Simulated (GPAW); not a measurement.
# Work function of bcc Li face by face (PBEsol, GPAW)

Does the work function of Li follow how densely a face is packed?

All values are computed: GPAW 26.7.0, PBEsol, plane waves, scalar-relativistic unless marked; slabs or sheets with vacuum, the vacuum level from the planar mean of the electrostatic potential.

```
 face  atoms in the slab  top-layer atoms per Å²  work function (eV)
(111)                 18                   0.047                2.90
(100)                  8                   0.081                2.97
(110)                  6                   0.115                3.16
```

The densest face listed is +0.26 eV against the most open one. That fits Smoluchowski's order: on an open face electrons flow from the ridges into the troughs, which leaves a dipole with its positive end outwards and lowers the barrier.

The slabs are 1×1 cuts on the parent's lattice, 11.8 to 17.0 Å between the outer relaxed layers.

Measured cost of this study's runs, whether or not they are used above (GPAW, PBEsol, Li, cutoff 500 eV), on shared hosts:

| run | atoms | k-mesh | hardware | wall time |
| --- | --- | --- | --- | --- |
| relaxation | 18 | 6×6×1 | 4 MPI ranks of Arm Neoverse V1 | 11 min |
| SCF and bands | 18 | 12×12×1 | 4 MPI ranks of Arm Neoverse V1 | 11 min |
| relaxation | 8 | 8×8×1 | 4 MPI ranks of Arm Neoverse V1 | 28 s |
| SCF and bands | 8 | 10×10×1 | 4 MPI ranks of Arm Neoverse V1 | 39 s |
| relaxation | 6 | 16×16×1 | 4 MPI ranks of Intel Xeon 6975P-C (Granite Rapids) | 4.7 min |
| SCF and bands | 6 | 20×20×1 | 4 MPI ranks of Intel Xeon 6975P-C (Granite Rapids) | 67 s |

[Logs are printed without paths, hosts, clocks, repeated set-up lines and the standing remarks that a program may print on its own settings, such as how far it seeks lower states.]
